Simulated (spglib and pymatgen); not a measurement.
A powder of Er(FeGe)$_{6}$ is hexagonal.

Simulated powder pattern, Mo Kα, λ = 0.71073 Å (kinematic, ideal powder, no thermal factors, no anomalous dispersion; the 18 strongest lines at most, above 1 %, up to 2θ = 45°):

```json
[
 {"2θ (°)": "10.49", "I/Imax (%)": "9.8"},
 {"2θ (°)": "15.09", "I/Imax (%)": "11"},
 {"2θ (°)": "15.98", "I/Imax (%)": "69"},
 {"2θ (°)": "17.70", "I/Imax (%)": "41"},
 {"2θ (°)": "18.47", "I/Imax (%)": "51"},
 {"2θ (°)": "18.91", "I/Imax (%)": "100"},
 {"2θ (°)": "20.16", "I/Imax (%)": "24"},
 {"2θ (°)": "21.06", "I/Imax (%)": "38"},
 {"2θ (°)": "22.04", "I/Imax (%)": "23"},
 {"2θ (°)": "23.93", "I/Imax (%)": "18"},
 {"2θ (°)": "27.86", "I/Imax (%)": "15"},
 {"2θ (°)": "28.91", "I/Imax (%)": "21"},
 {"2θ (°)": "29.68", "I/Imax (%)": "26"},
 {"2θ (°)": "32.28", "I/Imax (%)": "32"},
 {"2θ (°)": "34.57", "I/Imax (%)": "29"},
 {"2θ (°)": "38.35", "I/Imax (%)": "18"},
 {"2θ (°)": "41.74", "I/Imax (%)": "15"},
 {"2θ (°)": "44.42", "I/Imax (%)": "13"}
]
```

Problem. Index the lines and give the lattice centring and cell parameters.

Solution. Centring P, a = b = 5.114 Å, c = 8.120 Å, α = β = 90.00°, γ = 120.00°. Lines: 10.49° (1 0 -1 1), 15.09° (0003), 15.98° (1 1 -2 0), 17.70° (1 0 -1 3), 18.47° (2 0 -2 0), 18.91° (1 1 -2 2), 20.16° (0004), 21.06° (2 0 -2 2), 22.04° (1 1 -2 3), 23.93° (2 0 -2 3), 27.86° (3 0 -3 0), 28.91° (2 1 -3 3), 29.68° (3 0 -3 2), 32.28° (2 2 -4 0), 34.57° (1 1 -2 6), 38.35° (2 2 -4 4), 41.74° (3 0 -3 6), 44.42° (4 1 -5 2). The structure behind the pattern has space group P6/mmm (No. 191); the lines alone need not fix it.

The structure is the DFT-relaxed one (GGA, GGA+U or r2SCAN) of Materials Project entry mp-1104963. By spglib and pymatgen, symprec 0.01 Å.
